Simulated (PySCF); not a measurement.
Gas-phase reaction: 2 Sb(CH3)3 + 3 H2 = 2 Sb + 6 CH4

Method: PySCF energies plus ideal-gas RRHO corrections (1 bar). † marks an energy on the PBE0/def2-TZVP geometry and frequencies; other levels use their own. MP2 and CCSD(T) freeze the core. Open shells (unrestricted): Sb (multiplicity 4); the rest are closed-shell singlets. Sb: scalar-relativistic def2 core potential, no spin-orbit coupling. MP2 isn't extrapolated to the basis-set limit. CCSD(T) isn't extrapolated to the basis-set limit.

PBE/def2-TZVP† gives ΔH°(298 K) = 55 kJ.

### Question
What do MP2/def2-SVP†, PBE0/def2-TZVP, CCSD(T)/def2-SVP† give?

### Answer
MP2/def2-SVP†: -136 kJ; PBE0/def2-TZVP: 10 kJ; CCSD(T)/def2-SVP†: -153 kJ. For scale, ΔH°(298 K) is 55 kJ at this level, 37 kJ at ωB97M-V/def2-TZVP†, and runs from -357 to 215 kJ over the 16 levels computed.
